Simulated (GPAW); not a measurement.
# Ta2NCl2 MXene monolayer in an electric field, part 2 of 2

Aim: the dipole that a field along the normal induces in Ta2NCl2 MXene monolayer.

GPAW 26.7.0; GPAW, PAW setups; layer in a repeated cell with vacuum, relaxation of atoms and in-plane cell (the session's first sound run).

So far, upper work function (eV): step 3 (the slab's potential) 3.62.

## (6) In a field (continued)

Table of electrostatic potential energy of an electron (without an applied field's), less the Fermi level, planar mean by z:

z (Å), electrostatic potential energy of an electron (without an applied field's), less the Fermi level, planar mean (eV) and a bar from the least value:
```
      0.0        3.6 ##############################
      0.5        3.4 ##############################
      1.0        3.4 ##############################
      1.5        3.4 ##############################
      2.0        3.4 ##############################
      2.5        3.4 ##############################
      3.0        3.4 ##############################
      3.5        3.4 ##############################
      4.0        3.4 ##############################
      4.5        3.4 ##############################
      5.0        3.3 #############################
      5.5        3.1 #############################
      6.0        1.5 ############################
      6.5       -6.3 ###################
      7.0      -22.5 ###
      7.5       -8.4 #################
      8.0       -6.7 ###################
      8.5      -19.4 ######
      9.0      -24.6 #
      9.5      -10.9 ###############
     10.0      -10.6 ###############
     10.5       -9.4 ################
     11.0      -12.1 ##############
     11.5      -25.2 
     12.0      -17.6 ########
     12.5       -5.8 ####################
     13.0       -9.5 ################
     13.5      -21.5 ####
     14.0       -4.4 #####################
     14.5        2.3 ############################
     15.0        3.5 ##############################
     15.5        3.8 ##############################
     16.0        3.8 ##############################
     16.5        3.8 ##############################
     17.0        3.8 ##############################
     17.5        3.8 ##############################
     18.0        3.8 ##############################
     18.5        3.8 ##############################
     19.0        3.8 ##############################
     19.5        3.8 ##############################
     20.0        3.8 ##############################
```

## (7) In a field

run.py

```python
import json
import numpy as np
from ase import Atoms
from gpaw import GPAW, PW
from gpaw.external import ConstantElectricField

slab = Atoms(
    ['Cl', 'Ta', 'N', 'Ta', 'Cl'],
    positions=[
        [-0.00000, 1.76307, 7.00000],
        [1.52686, 0.88153, 8.85507],
        [0.00000, 0.00000, 10.22296],
        [-0.00000, 1.76307, 11.59084],
        [1.52686, 0.88153, 13.44591]],
    cell=[[3.05372, -0.0, 0.0], [-1.52686, 2.6446, 0.0], [0.0, 0.0, 20.4459]],
    pbc=[True, True, False])

slab.calc = GPAW(mode=PW(500), xc='PBE', kpts={'size': (12, 12, 1), 'gamma': True},
                 occupations={'name': 'fermi-dirac', 'width': 0.05}, nbands='160%',
                 convergence={'density': 1e-05}, maxiter=200,
                 poissonsolver={'dipolelayer': 'xy'},
                 external=ConstantElectricField(0.05, [0, 0, 1]),
                 symmetry={'tolerance': 1e-3}, txt='slab.txt')
result = {}
energy = slab.get_potential_energy()
fermi = slab.calc.get_fermi_level()
v = slab.calc.get_electrostatic_potential().mean((0, 1)) - fermi
n = slab.calc.get_pseudo_density().mean((0, 1))
L = slab.cell[2, 2]
z = np.arange(len(v)) * L / len(v)
low, high = slab.positions[:, 2].min(), slab.positions[:, 2].max()
below, above = np.interp([low - 4.8, high + 4.8], z, v)
slopes = [np.interp(x, z, np.gradient(v, z)) for x in (low - 4.8, high + 4.8)]
eps = np.array([[slab.calc.get_eigenvalues(k, s) for k in range(len(slab.calc.get_ibz_k_points()))]
                for s in range(slab.calc.get_number_of_spins())]) - fermi
top, bottom = eps[eps < 0].max(), eps[eps > 0].min()
dipole = slab.get_dipole_moment()[2]
print(f'energy {energy:.4f} eV, Fermi level {fermi:.4f} eV, dipole {dipole:.5f} e A')
print(f'potential 4.8 A off the faces, from the Fermi level: lower {below:.4f} eV, upper {above:.4f} eV')
print(f'slope of the potential there: lower {slopes[0]:.5f}, upper {slopes[1]:.5f} eV/A')
print(f'nearest levels on the mesh: {top:.4f} and {bottom:.4f} eV')
print('magnetic moment', round(slab.get_magnetic_moment(), 3))
result.update(energy=energy, fermi=fermi, dipole=dipole, below=below, above=above, slopes=slopes, edges=[top, bottom],
              z=z.tolist(), v=v.tolist(), n=n.tolist(), positions=slab.positions.tolist(),
              forces=slab.get_forces(apply_constraint=False).tolist(), moments=slab.get_magnetic_moments().tolist())
json.dump(result, open('result.json', 'w'))
```

The run is started by

```bash
$ OMP_NUM_THREADS=1 OPENBLAS_NUM_THREADS=1 python run.py
```

It took 2.9 min on 1 thread of Arm Neoverse V2, shared host; peak memory 0.49 GiB.

Electrostatic potential energy of an electron (without an applied field's), less the Fermi level, planar mean against z:

```csv
z (Å),"electrostatic potential energy of an electron (without an applied field's), less the Fermi level, planar mean (eV)"
0.0,3.63
0.5,3.83
1.0,3.83
1.5,3.83
2.0,3.83
2.5,3.83
3.0,3.83
3.5,3.83
4.0,3.83
4.5,3.81
5.0,3.75
5.5,3.47
6.0,1.93
6.5,-5.98
7.0,-22.1
7.5,-8.12
8.0,-6.52
8.5,-19.2
9.0,-24.5
9.5,-10.8
10.0,-10.6
10.5,-9.44
11.0,-12.2
11.5,-25.3
12.0,-17.7
12.5,-6.03
13.0,-9.79
13.5,-21.8
14.0,-4.77
14.5,1.87
15.0,3.12
15.5,3.36
16.0,3.41
16.5,3.42
17.0,3.42
17.5,3.42
18.0,3.42
18.5,3.42
19.0,3.42
19.5,3.42
20.0,3.42
```

## (8) Field on

Changes to run.py since step 7:

```diff
@@ -21,3 +21,3 @@
                  poissonsolver={'dipolelayer': 'xy'},
-                 external=ConstantElectricField(0.05, [0, 0, 1]),
+                 external=ConstantElectricField(0.1, [0, 0, 1]),
                  symmetry={'tolerance': 1e-3}, txt='slab.txt')
```

It took 2.8 min on 1 thread; peak memory 0.49 GiB.

The dipole is now 0.0367 e Å, against 1.9e-4 in the run without a field.

## (9) Field on

Changes to run.py since step 8:

```diff
@@ -21,3 +21,3 @@
                  poissonsolver={'dipolelayer': 'xy'},
-                 external=ConstantElectricField(0.1, [0, 0, 1]),
+                 external=ConstantElectricField(0.2, [0, 0, 1]),
                  symmetry={'tolerance': 1e-3}, txt='slab.txt')
```

Run time: 2.8 min. Hardware: 1 thread; peak memory 0.49 GiB.

The dipole is now 0.0735 e Å, against 1.9e-4 in the run without a field.

## (10) Field on

Changes to run.py since step 9:

```diff
@@ -21,3 +21,3 @@
                  poissonsolver={'dipolelayer': 'xy'},
-                 external=ConstantElectricField(0.2, [0, 0, 1]),
+                 external=ConstantElectricField(0.3, [0, 0, 1]),
                  symmetry={'tolerance': 1e-3}, txt='slab.txt')
```

It took 2.8 min on 1 thread; peak memory 0.49 GiB.

The dipole is now 0.110 e Å, against 1.9e-4 in the run without a field.

## (11) The series

The members are put on one axis.

This step: induced dipole against applied field (GPAW 26.7.0).

Table of dipole along the normal by field:

```csv
field (V/Å),dipole along the normal (e·Å)
-0.200,-0.0735
-0.100,-0.0367
-0.050,-0.0184
0.000,1.9e-4
0.050,0.0184
0.100,0.0367
0.200,0.0735
0.300,0.110
```

## (12) What came out

```json
{"work function, both faces": "3.62 eV", "dipole along the normal": "1.9e-4 e Å", "induced dipole per field": "0.368 e Å per V/Å", "out-of-plane polarisability per area, α/(ε0 A)": "8.24 Å"}
```

The field induces 0.368 e Å per V/Å, a polarisable thickness α/(ε0 A) of 8.24 Å beside 6.45 Å between the outermost nuclei. A perfect conductor would give the distance between its two image planes; a dielectric of thickness t gives t(1 - 1/ε). The induced dipole is linear in the field over this range. The starting lattice was a guess from atomic radii; the relaxation moved it by -3 %. The cell holds an odd number of electrons, so without spin polarisation it must come out metallic and without a moment, whatever its true state. The layer's cell and atoms come from the relaxation; spin-orbit coupling and temperature are left out.

[Logs are printed without paths, hosts, clocks, repeated set-up lines and the standing remarks that a program may print on its own settings, such as how far it seeks lower states.]

[Hosts, paths, dates, database ids (printed as entryN), source tags and the programs' standing remarks are cut or masked in the printed files.]
